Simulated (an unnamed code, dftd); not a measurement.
System: HBOF, charge 0, doublet. HBOF (SMILES O[B]F, doublet).
B3LYP-D3(BJ)/def2-TZVP minimum from the unnamed code:
```
B
F 1 1.3164
O 1 1.3437 2 120.74
H 3 0.9622 1 114.16 2 -180.00
```
Charge 0, spin multiplicity 2.

Wanted: enthalpy of formation at 298 K (by atomisation, with harmonic B3LYP-D3(BJ) thermal terms and the atoms' measured values of the G2/97 table; no spin-orbit terms), in kcal/mol. Radicals and triplets start from unrestricted determinants; spin-orbit coupling is neglected. Cores are frozen in correlated methods. Rows without X2C or -DK are non-relativistic. CBS(X,Y): correlation extrapolated as X^-3, Hartree-Fock from the larger set (Q,5: extrapolated as (X+1)exp(-9√X)). A bracket is a step between two methods taken in the basis named. The functionals are non-relativistic, so their misses hold any scalar relativity. Double hybrids freeze cores in their MP2 part. 'core' is core correlation in cc-pwCVTZ, 'X2C' scalar relativity in cc-pVTZ-DK, both at CCSD(T). For partners of very few electrons the exact lower level stands in for a higher one.

```tsv
level	program	enthalpy of formation at 298 K (kcal/mol)	difference against the last row
HF/cc-pVQZ	unnamed code	-8.5	101.4
B3LYP-D3(BJ)/def2-TZVPD	unnamed code + dftd3	-109.5	0.4
r2SCANh-D4/def2-TZVPD	unnamed code + dftd4	-111.7	-1.8
B2PLYP-D3(BJ)/def2-TZVPD	unnamed code + dftd3	-108.2	1.7
CCSD/cc-pVTZ	unnamed code	-91.1	18.8
CCSD/cc-pV5Z	unnamed code	-99.2	10.7
CCSD(T)/cc-pVDZ	unnamed code	-71.7	38.2
CCSDT(Q)/cc-pVTZ	unnamed code	-98.3	11.6
CCSD(T)/CBS(cc-pVQZ,cc-pV5Z) + [CCSDT(Q) - CCSD(T)]/cc-pVTZ + core + X2C	unnamed code	-109.9	0.0
```
